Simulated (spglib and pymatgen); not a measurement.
## Nd(BIr)2 structure problem

Consider the following.

```cif
data_B4Ir4Nd2
_chemical_formula_sum 'Nd2 B4 Ir4'
_space_group_name_H-M_alt 'P 1'
_space_group_IT_number 1
_cell_length_a 7.11100
_cell_length_b 6.12613
_cell_length_c 5.57974
_cell_angle_alpha 74.650
_cell_angle_beta 56.178
_cell_angle_gamma 49.172
loop_
_space_group_symop_operation_xyz
  'x, y, z'
loop_
_atom_site_label
_atom_site_type_symbol
_atom_site_fract_x
_atom_site_fract_y
_atom_site_fract_z
_atom_site_occupancy
Nd1 Nd 0.50000 0.50000 0.50000 1
Nd2 Nd 0.75000 0.75000 0.75000 1
B1 B 0.17850 0.82150 0.17850 1
B2 B 0.82150 0.17850 0.82150 1
B3 B 0.07150 0.42850 0.07150 1
B4 B 0.42850 0.07150 0.42850 1
Ir1 Ir 0.87041 0.87041 0.12959 1
Ir2 Ir 0.12959 0.12959 0.87041 1
Ir3 Ir 0.37959 0.37959 0.12041 1
Ir4 Ir 0.12041 0.12041 0.37959 1
```

Task: Determine the space group and list the independent atoms.

Result: Orthorhombic, point group mmm, Pearson symbol oF40; the primitive cell holds 10 atoms. Sites, in one of the equivalent choices of origin:

Space group Fddd, origin choice 1 (No. 70); a = 6.016 Å, b = 9.399 Å, c = 10.674 Å, α = β = γ = 90.00°

| atom | site | symmetry | x | y | z |
|---|---|---|---|---|---|
| Nd | 8b | 222 | 0.5000 | 0.5000 | 0.5000 |
| B | 16f | .2. | 0.0000 | 0.1785 | 0.0000 |
| Ir | 16g | ..2 | 0.0000 | 0.0000 | 0.1296 |

The structure is the DFT-relaxed one (GGA, GGA+U or r2SCAN) of Materials Project entry mp-1078948. (spglib and pymatgen; tolerance 0.01 Å.)
